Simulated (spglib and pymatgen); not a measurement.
# TaCrB4: a form to analyse

```yaml
crystal:
  lattice:
    - [3.06880, 0.00000, 0.00000]
    - [-1.53440, 2.65766, 0.00000]
    - [0.00000, 0.00000, 6.20777]
  atoms:
    - { symbol: Ta, position: [0.00000, 0.00000, 0.50000] }
    - { symbol: Cr, position: [0.00000, 0.00000, 0.00000] }
    - { symbol: B, position: [0.33333, 0.66667, 0.76655] }
    - { symbol: B, position: [0.66667, 0.33333, 0.23345] }
    - { symbol: B, position: [0.66667, 0.33333, 0.76655] }
    - { symbol: B, position: [0.33333, 0.66667, 0.23345] }
```

**Question.** Give it as an XYZ file.

**Answer.** 
```xyz
6
Lattice="3.0688 0.0000 0.0000 -1.5344 2.6577 0.0000 0.0000 0.0000 6.2078" Properties=species:S:1:pos:R:3 pbc="T T T"
Ta     0.0000     0.0000     3.1039
Cr     0.0000     0.0000     0.0000
B      0.0000     1.7718     4.7586
B      1.5344     0.8859     1.4492
B      1.5344     0.8859     4.7586
B      0.0000     1.7718     1.4492
```

Structure: Materials Project mp-1217958, relaxed with DFT. Analysis: spglib and pymatgen, 0.01 Å.
